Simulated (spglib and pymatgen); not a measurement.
Space group P4/mbm (No. 127); a = b = 8.510 Å, c = 11.180 Å, α = β = γ = 90.00°

| atom | site | symmetry | x | y | z |
|---|---|---|---|---|---|
| Ba | 4g | m.2m | 0.1600 | 0.3400 | 0.0000 |
| Ba | 4e | 4.. | 0.0000 | 0.0000 | 0.2803 |
| In | 4f | 2.mm | 0.0000 | 0.5000 | 0.3400 |
| Te | 4h | m.2m | 0.1830 | 0.3170 | 0.5000 |
| S | 8k | ..m | 0.3441 | 0.1559 | 0.1957 |
| S | 2a | 4/m.. | 0.0000 | 0.0000 | 0.0000 |

Primitive lattice vectors (Å):
```
 8.5103   0.0000   0.0000
 0.0000   8.5103   0.0000
 0.0000   0.0000  11.1800
```

Task: Compute the reciprocal basis b1, b2, b3 (a_i·b_j = 2π δ_ij).

Result: rows in 1/Å:
```
0.7383  0.0000  0.0000
0.0000  0.7383  0.0000
0.0000  0.0000  0.5620
```

Zone volume 0.3063 Å⁻³.

Task: How many irreducible k-points remain of a Γ-centred 4×4×2 mesh, with time reversal?

Result: 12 of 32.

Structure: Materials Project mp-1193666, relaxed with DFT. Worked out with spglib and pymatgen to 0.01 Å.
